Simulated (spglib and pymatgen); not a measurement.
Space group Cmcm (No. 63); a = 4.0705 Å, b = 14.1704 Å, c = 8.7045 Å, α = β = γ = 90.00°

| atom | site | symmetry | x | y | z |
|---|---|---|---|---|---|
| Ag | 4a | 2/m.. | 0.0000 | 0.0000 | 0.0000 |
| Bi | 4c | m2m | 0.0000 | 0.7090 | 0.2500 |
| S | 4c | m2m | 0.0000 | 0.0827 | 0.2500 |
| Cl | 8f | m.. | 0.0000 | 0.3407 | 0.0624 |

List all atoms of the conventional cell.

20 atoms, in fractional coordinates:

| atom | x | y | z |
|---|---|---|---|
| Ag | 0.0000 | 0.0000 | 0.0000 |
| Ag | 0.0000 | 0.0000 | 0.5000 |
| Ag | 0.5000 | 0.5000 | 0.0000 |
| Ag | 0.5000 | 0.5000 | 0.5000 |
| Bi | 0.0000 | 0.2910 | 0.7500 |
| Bi | 0.0000 | 0.7090 | 0.2500 |
| Bi | 0.5000 | 0.2090 | 0.2500 |
| Bi | 0.5000 | 0.7910 | 0.7500 |
| S | 0.0000 | 0.0827 | 0.2500 |
| S | 0.0000 | 0.9173 | 0.7500 |
| S | 0.5000 | 0.4173 | 0.7500 |
| S | 0.5000 | 0.5827 | 0.2500 |
| Cl | 0.0000 | 0.3407 | 0.0624 |
| Cl | 0.0000 | 0.3407 | 0.4376 |
| Cl | 0.0000 | 0.6593 | 0.5624 |
| Cl | 0.0000 | 0.6593 | 0.9376 |
| Cl | 0.5000 | 0.1593 | 0.5624 |
| Cl | 0.5000 | 0.1593 | 0.9376 |
| Cl | 0.5000 | 0.8407 | 0.0624 |
| Cl | 0.5000 | 0.8407 | 0.4376 |

The structure is the DFT-relaxed one (GGA, GGA+U or r2SCAN) of Materials Project entry mp-556094. By spglib and pymatgen, symprec 0.01 Å.
